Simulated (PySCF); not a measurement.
Gas-phase reaction: SnH₃F + 2 SnF₃ + F₂ ⇌ 3 SnHF₃

Computed with PySCF and rigid-rotor harmonic-oscillator thermochemistry at 1 bar. † marks an energy on the PBE0/def2-TZVP geometry and frequencies; other levels use their own. MP2 and CCSD(T) freeze the core. Open shells (unrestricted): SnF₃ (multiplicity 2); the rest are closed-shell singlets. Sn: scalar-relativistic def2 core potential, no spin-orbit coupling. SnH₃F, SnF₃, SnHF₃: computed as isolated molecules; such fragments, hydroxides, amides, oligomers or adducts are transient or little studied in the gas. MP2 isn't extrapolated to the basis-set limit. CCSD(T) isn't extrapolated to the basis-set limit.

| level | ΔH°(298 K), kJ |
|---|---|
| BLYP/def2-TZVP† | … |
| CCSD(T)/def2-SVP† | -782 |
| CCSD(T)/def2-TZVPP† | … |
| HF/def2-TZVP† | -807 |
| M06-2X/def2-TZVP† | … |
| MP2/def2-TZVPP† | -848 |
| PBE/def2-SVP | -695 |
| PBE/def2-TZVP† | … |
| PBE0/def2-QZVP† | -783 |
| r2SCAN/def2-TZVP† | -773 |
| ωB97M-V/def2-TZVP† | -796 |

### Question
Some entries are withheld; supply them.

### Answer

- BLYP/def2-TZVP†, ΔH°(298 K), kJ: -711
- CCSD(T)/def2-TZVPP†, ΔH°(298 K), kJ: -812
- M06-2X/def2-TZVP†, ΔH°(298 K), kJ: -824
- PBE/def2-TZVP†, ΔH°(298 K), kJ: -728
